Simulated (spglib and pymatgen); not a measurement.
## NdZnGe structure problem

A powder of NdZnGe is hexagonal.

Simulated powder pattern, Co Kα, λ = 1.79026 Å (kinematic, ideal powder, no thermal factors, no anomalous dispersion; the 18 strongest lines at most, above 1 %, up to 2θ = 90°):

```csv
2θ (°),I/Imax (%)
28.10,11
33.91,1.8
37.88,100
42.52,1.2
49.73,43
51.05,11
53.29,2.7
58.09,1.6
59.29,4.5
64.17,22
74.04,22
79.63,2.0
79.92,1.4
80.96,1.9
85.29,21
87.34,7.5
```

**Question.** Assign Miller indices and find the cell.

**Answer.** Centring P, a = b = 4.2578 Å, c = 16.6177 Å, α = β = 90.00°, γ = 120.00°. Lines: 28.10° (1 0 -1 0), 33.91° (1 0 -1 3), 37.88° (1 0 -1 4), 42.52° (1 0 -1 5), 49.73° (1 1 -2 0), 51.05° (0008), 53.29° (1 0 -1 7), 58.09° (2 0 -2 0), 59.29° (1 0 -1 8), 64.17° (2 0 -2 4), 74.04° (1 1 -2 8), 79.63° (1 0 -1 11), 79.92° (2 1 -3 0), 80.96° (2 0 -2 8), 85.29° (2 1 -3 4), 87.34° (1 0 -1 12). The structure behind the pattern has space group P6₃/mmc (No. 194); the lines alone need not fix it.

Structure: Materials Project mp-1209836, relaxed with DFT. (spglib and pymatgen; tolerance 0.01 Å.)
